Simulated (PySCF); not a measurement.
Gas-phase reaction: TiCl₄.NH₃ + 3 NH₃ ⇌ Ti(NH₂)₄ + 4 HCl

Method: PySCF energies plus ideal-gas RRHO corrections (1 bar). † marks an energy on the PBE0/def2-TZVP geometry and frequencies; other levels use their own. CCSD(T) freezes the core. 6-31G* has spherical d functions here. All species are closed-shell singlets. B3LYP is the form with VWN-RPA correlation. Adducts (TiCl₄.NH₃) have no counterpoise correction, and HF, PBE, BLYP, B3LYP and PBE0 lack dispersion. TiCl₄.NH₃, Ti(NH₂)₄: computed as isolated molecules; such fragments, hydroxides, amides, oligomers or adducts are transient or little studied in the gas. CCSD(T) isn't extrapolated to the basis-set limit. The harmonic model lacks anharmonicity and excited electronic states, which grow with temperature; levels with a mode under 35 cm⁻¹ are left out. Soft modes under 120 cm⁻¹ make the harmonic entropy rough for TiCl₄.NH₃. Warning, large T1 diagnostic: Ti(NH₂)₄, TiCl₄.NH₃ (CCSD(T)/def2-SVP†).

ΔH° and ΔS° at 298 K: B3LYP/6-31G* 364 kJ, 147 J/K; B3LYP/def2-TZVP† 351 kJ, 146 J/K; CCSD(T)/def2-SVP† 375 kJ, 146 J/K; HF/6-31G* 339 kJ, 143 J/K; HF/def2-TZVP† 342 kJ, 146 J/K; PBE/def2-SVP 382 kJ, 150 J/K.

**Question.** With the heat capacities included, give log10 K (1 bar) at 500, 600, 1400, 2000, 2500 K from B3LYP/6-31G*, B3LYP/def2-TZVP†, CCSD(T)/def2-SVP†, HF/6-31G*, HF/def2-TZVP†, PBE/def2-SVP.

**Answer.** 
| T (K) | B3LYP/6-31G* | B3LYP/def2-TZVP† | CCSD(T)/def2-SVP† | HF/6-31G* | HF/def2-TZVP† | PBE/def2-SVP |
|---|---|---|---|---|---|---|
| 500 | -30.2 | -28.8 | -31.3 | -27.7 | -27.9 | -31.9 |
| 600 | -23.7 | -22.5 | -24.6 | -21.7 | -21.8 | -25.1 |
| 1400 | -4.6 | -4.2 | -5.1 | -3.8 | -3.9 | -5.2 |
| 2000 | -0.2 | 0.1 | -0.6 | 0.3 | 0.3 | -0.5 |
| 2500 | 1.9 | 2.1 | 1.6 | 2.3 | 2.3 | 1.6 |
